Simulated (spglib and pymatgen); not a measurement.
Simulated powder pattern, Cu Kα, λ = 1.54184 Å (kinematic, ideal powder, no thermal factors, no anomalous dispersion; the 14 strongest lines at most, above 1 %, up to 2θ = 90°):

```tsv
2θ (°)	I/Imax (%)
15.37	29
18.93	21
21.67	100
23.65	21
24.47	27
25.03	18
27.28	22
29.61	16
30.46	52
31.02	15
36.19	22
49.09	24
52.78	15
54.83	17
```

### Question
To which candidate does the pattern belong?
(A) BaV2O6, C222 (No. 21), a = 8.5146 Å, b = 12.6927 Å, c = 7.9618 Å, α = β = γ = 90.00°
(B) MgV2O6, Pbcn (No. 60), a = 13.5919 Å, b = 5.5675 Å, c = 4.8055 Å, α = β = γ = 90.00°
(C) VCl3O, Pnma (No. 62), a = 4.9640 Å, b = 9.3769 Å, c = 11.5330 Å, α = β = γ = 90.00°
(D) VBiO4, Pbcn (No. 60), a = 5.1089 Å, b = 12.0557 Å, c = 5.3716 Å, α = β = γ = 90.00°

### Answer
C, VCl3O, Pnma (No. 62), a = 4.9640 Å, b = 9.3769 Å, c = 11.5330 Å, α = β = γ = 90.00°

Other candidates: VBiO4, DFT-relaxed, Materials Project mp-540864; BaV2O6, DFT-relaxed, Materials Project mp-18929; MgV2O6, DFT-relaxed, Materials Project mp-1196870.

The structure is the DFT-relaxed one (GGA, GGA+U or r2SCAN) of Materials Project entry mp-22938. By spglib and pymatgen, symprec 0.01 Å.
